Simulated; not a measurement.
System: VSe2, space group P-3m1.

```
V Se
1.0
     3.38855    0.00000    0.00000
    -3.38855    5.86914    0.00000
     0.00000    0.00000    6.19534
V Se
2 4
Direct
  0.00000 0.00000 0.00000
  0.00000 0.50000 0.00000
  0.33333 0.33333 0.25000
  0.33333 0.83333 0.25000
  0.66667 0.16667 0.75000
  0.66667 0.66667 0.75000
```

Level of theory: PBEsol with U = 3.2 eV on V d; plane-wave spin-polarised DFT, collinear, PAW, exchange couplings from one run's states; PAW set soft_1. Settings: cutoff 420 eV, 10×5×6 k-mesh, Fermi-Dirac occupations, smearing width 0.05 eV, search for lower states off, 10×5×6 mesh for the sums, bands up to c90, rigid moments, strain 0.01, strain kind isotropic, PAW set soft 1, starting moments 1.5 -1.5 0 0 0 0 μB. Functional: PBEsol with U = 3.2 eV on V d. Couplings at rigid moments, which can miss size and sign. The cell is a database entry; whether it is the phase that this substance takes at low temperature was not checked, so the results belong to this structure alone. The program's own search for lower states was off in the run that this rests on. This state has no gap, for one spin at least.

The database entry behind the starting cell differs from later determinations by our own check (c about 0.5 % long), so it need not match the best structure at ambient conditions.

In doubt: couplings from runs with rigid moments are approximate, which bears on exchange couplings and what follows from them.

Q: Give the J_ij at this level of theory.

The strongest coupling is negative, which favours opposed moments, and the two atoms that it joins are opposed in this run. The largest J_ij, -10.1 meV, joins V and V at 3.39 Å; values above a tenth of it reach out to 6.78 Å.

J_ij by shell of neighbours. Convention: E = -sum over ordered pairs i != j of J_ij e_i.e_j, unit vectors, each pair twice; J > 0 favours parallel moments.

| from | to | distance (Å) | count | J_ij (meV) |
| --- | --- | --- | --- | --- |
| V1 | V | 3.39 | 4 | -10.1 |
| V2 | V | 3.39 | 2 | 0.850 |
| V1 | V | 5.87 | 4 | 1.57 |
| V1 | V | 5.87 | 2 | 2.78 |
| V1 | V | 6.20 | 2 | 0.155 |
| V1 | V | 6.78 | 4 | 2.22 |
| V1 | V | 6.78 | 2 | 2.50 |
| V1 | V | 7.06 | 4 | -0.0515 |
| V1 | V | 7.06 | 4 | -0.0112 |
| V1 | V | 7.06 | 4 | 0.141 |
| V1 | V | 8.53 | 2 | -0.0902 |
| V1 | V | 8.53 | 4 | -0.0813 |
| V1 | V | 8.53 | 4 | -0.0370 |
| V1 | V | 8.53 | 2 | 0.0544 |
| V1 | V | 8.97 | 4 | 0.00791 |
| V1 | V | 8.97 | 4 | 0.177 |
| V2 | V | 8.97 | 4 | 0.263 |
| V1 | V | 9.18 | 4 | -0.107 |
| V1 | V | 9.18 | 4 | 0.0428 |
| V1 | V | 9.18 | 4 | 0.0684 |
| V1 | V | 10.17 | 4 | -0.0541 |
| V1 | V | 10.17 | 2 | 0.202 |
| V1 | V | 10.90 | 4 | -0.0627 |
| V1 | V | 10.90 | 4 | -0.0475 |
| V1 | V | 10.90 | 4 | -0.0365 |
| V1 | V | 10.90 | 4 | -0.0233 |

Wall times in the study that this comes from, which may hold more runs than are used here (PBEsol+U, spin-polarised, VSe2, cutoff 420 eV), all on 4 threads of Arm Neoverse V1, shared host:

| run | atoms | k-mesh | runs | wall time |
| --- | --- | --- | --- | --- |
| SCF | 3 | 10×10×6 | 2 | 22 s to 3.1 min each |
| SCF | 6 | 10×5×10 | 2 | 72 s to 2.5 min each |
| SCF | 6 | 10×10×3 | 2 | 60 to 61 s each |
| SCF | 6 | 10×5×6 | 1 | 48 s |
| SCF, exchange couplings and bands, from a saved state | 6 | 10×5×6 | 6 | 1.8 to 27 min each |
| SCF, exchange couplings and bands | 6 | 10×5×6 | 6 | 1.8 to 2.2 min each |

Each time is that of one step. Some steps read the files of earlier runs, which need not all be listed here.

[Logs and program files are shortened in this print: banners, set-up blocks, solver, clock and traceback lines can be left out without a mark of their own.]

[Logs are printed without paths, hosts, clocks, repeated set-up lines and the standing remarks that a program may print on its own settings, such as how far it seeks lower states.]

[Hosts, paths, dates, database ids (printed as entryN), source tags and the programs' standing remarks are cut or masked in the printed files.]

[Where a cell is said to come from a database of computed structures, the database is the Materials Project.]
